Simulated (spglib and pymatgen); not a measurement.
An unreduced description of a crystal follows.

```
CELL_PARAMETERS angstrom
      3.71582     3.72222    -5.34084
      0.00000     0.00000    10.68167
      3.71582    -3.72222     5.34084
ATOMIC_POSITIONS crystal
  Co 0.96730 0.58226 0.02269
  Co 0.46730 0.58226 0.52269
  Cr 0.96730 0.58226 0.52269
  Cr 0.46730 0.08226 0.02269
  Cs 0.21730 0.21108 0.27269
  Cs 0.71730 0.95344 0.77269
  F  0.71730 0.65469 0.77269
  F  0.33039 0.25366 0.78622
  F  0.60421 0.91086 0.25916
  F  0.21730 0.50983 0.27269
  F  0.73083 0.65410 0.38578
  F  0.10421 0.65410 0.75916
  F  0.83039 0.51042 0.28622
  F  0.70377 0.25366 0.15960
  F  0.71730 0.27111 0.77269
  F  0.20377 0.51042 0.65960
  F  0.23083 0.91086 0.88578
  F  0.21730 0.89341 0.27269
```

**Question.** Reduce this cell to its standard setting and name the space group.

**Answer.** Orthorhombic, point group mmm, Pearson symbol oI36; the primitive cell holds 18 atoms. Sites, in one of the equivalent choices of origin:

Space group Imma (No. 74); a = 7.4316 Å, b = 7.4444 Å, c = 10.6817 Å, α = β = γ = 90.00°

```csv
atom,site,symmetry,x,y,z
Cs,4e,mm2,0.0000,0.7500,0.1212
Cr,4b,2/m..,0.0000,0.0000,0.5000
Co,4c,.2/m.,0.2500,0.2500,0.2500
F,4e,mm2,0.0000,0.2500,0.5612
F,4e,mm2,0.0000,0.2500,0.1776
F,16j,1,0.3133,0.0498,0.1216
```

The structure is the DFT-relaxed one (GGA, GGA+U or r2SCAN) of Materials Project entry mp-1225975. (spglib and pymatgen; tolerance 0.01 Å.)
